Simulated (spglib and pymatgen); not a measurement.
Space group P-62m (No. 189); a = b = 7.444 Å, c = 3.757 Å, α = β = 90.00°, γ = 120.00°

```
atom  site  symmetry       x       y       z
----  ----  --------  ------  ------  ------
Y       3g       m2m  0.4108  0.4108  0.5000
In      3f       m2m  0.0000  0.2541  0.0000
Ni      1b      -62m  0.0000  0.0000  0.5000
Ni      2c      -6..  0.3333  0.6667  0.0000
```

**Question.** Generate every atomic position in the conventional cell.

**Answer.** 9 atoms, in fractional coordinates:

| atom | x | y | z |
|---|---|---|---|
| Y | 0.0000 | 0.5892 | 0.5000 |
| Y | 0.4108 | 0.4108 | 0.5000 |
| Y | 0.5892 | 0.0000 | 0.5000 |
| In | 0.0000 | 0.2541 | 0.0000 |
| In | 0.2541 | 0.0000 | 0.0000 |
| In | 0.7459 | 0.7459 | 0.0000 |
| Ni | 0.0000 | 0.0000 | 0.5000 |
| Ni | 0.3333 | 0.6667 | 0.0000 |
| Ni | 0.6667 | 0.3333 | 0.0000 |

Coordinates from mp-672299 of the Materials Project (computed, not measured). (spglib and pymatgen; tolerance 0.01 Å.)
